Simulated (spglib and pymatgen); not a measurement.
# Ta3VS6: one structure

Space group P6₃22 (No. 182); a = b = 5.769 Å, c = 12.269 Å, α = β = 90.00°, γ = 120.00°

| atom | site | symmetry | x | y | z |
|---|---|---|---|---|---|
| Ta | 2a | 32. | 0.0000 | 0.0000 | 0.0000 |
| Ta | 4f | 3.. | 0.6667 | 0.3333 | 0.0019 |
| V | 2c | 3.2 | 0.3333 | 0.6667 | 0.2500 |
| S | 12i | 1 | 0.0016 | 0.3332 | 0.1275 |

Problem. List the spots of the zero-order Laue zone for the beam along [211].

Solution. one of each Friedel pair, out to 0.77 1/Å (kinematic intensities, thin crystal, no double diffraction; above 0.5 % of the strongest):

```
hkl      g (1/Å)  d (Å)  I (%)
-------  -------  -----  -----
1 -1 -1    0.216  4.627    8.6
0 1 -1     0.216  4.627    8.6
1 0 -2     0.258  3.874    2.4
1 -2 0     0.347  2.885    100
2 -1 -3    0.424  2.357     40
1 1 -3     0.424  2.357     40
2 -2 -2    0.432  2.314    1.0
0 2 -2     0.432  2.314    1.0
2 0 -4     0.516  1.937    0.6
2 -3 -1    0.536  1.866    1.7
1 -3 1     0.536  1.866    1.7
3 -1 -5    0.668  1.497    0.7
2 1 -5     0.668  1.497    0.7
2 -4 0     0.693  1.442     37
3 0 -6     0.774  1.291     38
```

Structure: Materials Project mp-1190092, relaxed with DFT. (spglib and pymatgen; tolerance 0.01 Å.)
